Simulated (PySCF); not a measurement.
Gas-phase reaction: S + 2 F ⇌ SF₂

Computed with PySCF and rigid-rotor harmonic-oscillator thermochemistry at 1 bar. The comparison is the NASA 1993 polynomial table, which mixes measured and estimated data. † marks an energy on the PBE0/def2-TZVP geometry and frequencies; other levels use their own. MP2 freezes the core. 6-31G* has spherical d functions here. Open shells (unrestricted): S (multiplicity 3, electronic degeneracy 9), F (multiplicity 2, electronic degeneracy 6); the rest are closed-shell singlets. Spin-orbit splitting is ignored; it lowers the true energy and changes the entropy of S, F. B3LYP is the form with VWN-RPA correlation. MP2 isn't extrapolated to the basis-set limit; its ΔH°(298 K) is -625.2 kJ in def2-SVP and -736.1 kJ in def2-TZVPP. The harmonic model lacks anharmonicity and excited electronic states, which grow with temperature; levels with a mode under 35 cm⁻¹ are left out. The table's entry may be an old estimate for SF₂ (not checked at source).

ΔH° and ΔS° at 298 K: table -732 kJ, -228 J/K; B3LYP/def2-TZVP† -715 kJ, -234 J/K; HF/6-31G* -273 kJ, -235 J/K; HF/def2-TZVP† -320 kJ, -234 J/K; MP2/def2-SVP† -625 kJ, -234 J/K.

### Question
With the heat capacities included, give log10 K at 600, 1200, 1400, 2000, 2500 K for each.

### Answer
```json
[
 {"T (K)": "600", "table": "51.7", "B3LYP/def2-TZVP†": "49.9", "HF/6-31G*": "11.3", "HF/def2-TZVP†": "15.5", "MP2/def2-SVP†": "42.1"},
 {"T (K)": "1200", "table": "19.4", "B3LYP/def2-TZVP†": "18.5", "HF/6-31G*": "-0.8", "HF/def2-TZVP†": "1.3", "MP2/def2-SVP†": "14.6"},
 {"T (K)": "1400", "table": "14.8", "B3LYP/def2-TZVP†": "14.0", "HF/6-31G*": "-2.6", "HF/def2-TZVP†": "-0.7", "MP2/def2-SVP†": "10.7"},
 {"T (K)": "2000", "table": "6.5", "B3LYP/def2-TZVP†": "5.9", "HF/6-31G*": "-5.7", "HF/def2-TZVP†": "-4.4", "MP2/def2-SVP†": "3.6"},
 {"T (K)": "2500", "table": "2.6", "B3LYP/def2-TZVP†": "2.1", "HF/6-31G*": "-7.2", "HF/def2-TZVP†": "-6.1", "MP2/def2-SVP†": "0.2"}
]
```
Ten kJ in ΔG° is worth 0.87 decades in K at 600 K and 0.21 at 2500 K. Holding ΔH° and ΔS° at their 298 K values would give 3.4 (table), 2.7 (B3LYP/def2-TZVP†), -6.6 (HF/6-31G*) at 2500 K.
